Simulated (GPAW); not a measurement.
# Identify the compound from its spectrum

Method: GPAW, LDA, RPA, without spin-orbit coupling, line width 0.15 eV (Lorentzian); metals get a typed carrier damping. The response is along the first axis of the cell.

E (eV), Im ε and a bar:
```
     0.00       0.00 
     0.25       0.01 
     0.50       0.01 
     0.75       0.02 
     1.00       0.03 
     1.25       0.03 
     1.50       0.04 
     1.75       0.05 
     2.00       0.06 
     2.25       0.08 
     2.50       0.09 
     2.75       0.12 
     3.00       0.14 
     3.25       0.18 
     3.50       0.25 #
     3.75       0.34 #
     4.00       0.54 #
     4.25       1.02 ###
     4.50       2.90 ########
     4.75       4.77 #############
     5.00       6.68 ##################
     5.25       7.67 #####################
     5.50       9.98 ###########################
     5.75      11.11 ##############################
     6.00       7.31 ####################
     6.25       5.14 ##############
     6.50       5.00 ##############
     6.75       3.38 #########
     7.00       2.84 ########
     7.25       2.59 #######
     7.50       2.23 ######
     7.75       1.35 ####
     8.00       1.25 ###
```

Task: To which candidate does it belong?
A. BN (P6_3/mmc)
B. BP (F-43m)
C. AlN (P6_3mc)

Result: A. BN (P6_3/mmc): ε∞ = 4.77 along the first axis, strongest peak along the first axis at 5.75 eV. The others: BP (F-43m), ε∞ = 9.08 along the first axis, strongest peak along the first axis at 5.69 eV; AlN (P6_3mc), ε∞ = 4.36 along the first axis, strongest peak along the first axis at 7.80 eV.

Measured cost of this study's runs, whether or not they are used above (GPAW, LDA, cutoff 500 eV), on shared hosts:

| run | formula | atoms | k-mesh | local-field cutoff | hardware | runs | wall time |
| --- | --- | --- | --- | --- | --- | --- | --- |
| SCF | BN | 4 | 12×12×4 | – | 1 thread of Arm Neoverse V2 | 5 | 13 to 14 s each |
| states at fixed density | BN | 4 | 15×15×5 | – | 1 thread of Arm Neoverse V2 | 5 | 46 to 55 s each |
| dielectric function | BN | 4 | 15×15×5 | 50 eV | 1 thread of Arm Neoverse V2 | 1 | 7.8 s |
| SCF | BP | 2 | 8×8×8 | – | 1 thread of Arm Neoverse V1 | 6 | 4.6 to 8.1 s each |
| states at fixed density | BP | 2 | 13×13×13 | – | 1 thread of Arm Neoverse V1 | 6 | 23 to 51 s each |
| dielectric function | BP | 2 | 13×13×13 | 50 eV | 1 thread of Arm Neoverse V1 | 1 | 4.3 s |
| SCF | AlN | 4 | 9×9×5 | – | 1 thread of Arm Neoverse V1 | 1 | 15 s |
| states at fixed density | AlN | 4 | 12×12×6 | – | 1 thread of Arm Neoverse V1 | 1 | 2.3 min |
| dielectric function | AlN | 4 | 12×12×6 | 50 eV | 1 thread of Arm Neoverse V1 | 1 | 15 s |

Each time is that of one step. Some steps read the files of earlier runs, which need not all be listed here.

[Logs are printed without paths, hosts, clocks, repeated set-up lines and the standing remarks that a program may print on its own settings, such as how far it seeks lower states.]
